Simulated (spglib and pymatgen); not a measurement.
```cif
data_Fe52Pr24Zn4
_chemical_formula_sum 'Pr24 Zn4 Fe52'
_space_group_name_H-M_alt 'I4/mcm'
_space_group_IT_number 140
_space_group_name_Hall '-I 4 2c'
_cell_length_a 8.09715
_cell_length_b 8.09715
_cell_length_c 23.15854
_cell_angle_alpha 90.000
_cell_angle_beta 90.000
_cell_angle_gamma 90.000
loop_
_atom_site_label
_atom_site_type_symbol
_atom_site_symmetry_multiplicity
_atom_site_Wyckoff_symbol
_atom_site_fract_x
_atom_site_fract_y
_atom_site_fract_z
_atom_site_occupancy
Pr1 Pr 16 l 0.33608 0.16392 0.18756 1
Pr2 Pr 8 f 0.00000 0.00000 0.10712 1
Zn1 Zn 4 a 0.00000 0.00000 0.25000 1
Fe1 Fe 16 l 0.32152 0.17848 0.05916 1
Fe2 Fe 16 k 0.06645 0.21032 0.00000 1
Fe3 Fe 16 l 0.11343 0.38657 0.09456 1
Fe4 Fe 4 d 0.00000 0.50000 0.00000 1
```

**Question.** How many optical modes are there at Γ, of which symmetry, and which show in IR and Raman spectra?

**Answer.** Point group 4/mmm, 40 atoms in the primitive cell, 120 modes. Γ = 9A1g + 7A2g + 5B1g + 8B2g + 14Eg + 5A1u + 10A2u + 8B1u + 4B2u + 18Eu. Acoustic: A2u + Eu. IR active: 9A2u + 17Eu. Raman active: 9A1g + 5B1g + 8B2g + 14Eg. Silent: 7A2g + 5A1u + 8B1u + 4B2u. (Labels as in phonopy's character tables, standard setting.)

**Question.** Can this crystal be polar, piezoelectric or chiral, and how many independent tensor components has it?

**Answer.** 
| Item | Result |
|---|---|
| Point group | 4/mmm |
| Centre of inversion | yes |
| Chiral (Sohncke) group | no |
| Spontaneous polarisation | forbidden |
| Dielectric tensor | 2 independent; non-zero ε11, ε22, ε33 |
| Piezoelectric tensor | all zero |
| Elastic tensor | 6 independent; non-zero C11, C12, C13, C22, C23, C33, C44, C55, C66 |

(Cartesian frame: a along x, b in the xy plane; Voigt indices.)

Structure: Materials Project mp-1197005, relaxed with DFT. By spglib and pymatgen, symprec 0.01 Å.
